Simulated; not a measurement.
Species: BeF (charge +1, singlet). SMILES: [Be+][F]
Geometry: optimised at B3LYP-D3(BJ)/def2-TZVP.

Wanted: vertical ionisation energy (to the doublet state of charge +2; each state is the SCF solution reached for its spin), in eV. Cores are frozen in the correlated levels unless marked. Open shells are spin-unrestricted. No spin-orbit coupling. No relativistic terms. Basis-set limits of correlation are two-point, X^-3; Hartree-Fock from the larger set.

```csv
level,program,vertical ionisation energy (eV)
PBE/def2-TZVPD,unnamed code,23.52
r2SCAN/def2-TZVPD,unnamed code,23.17
B3LYP/def2-TZVPD,unnamed code,23.43
wB97M-V/def2-TZVPD,unnamed code,23.21
```

Q: What does CCSD(T)/CBS(def2-TZVPPD,def2-QZVPPD) give?

A: 23.27 eV, so wB97M-V/def2-TZVPD differs from it by -0.06 eV.
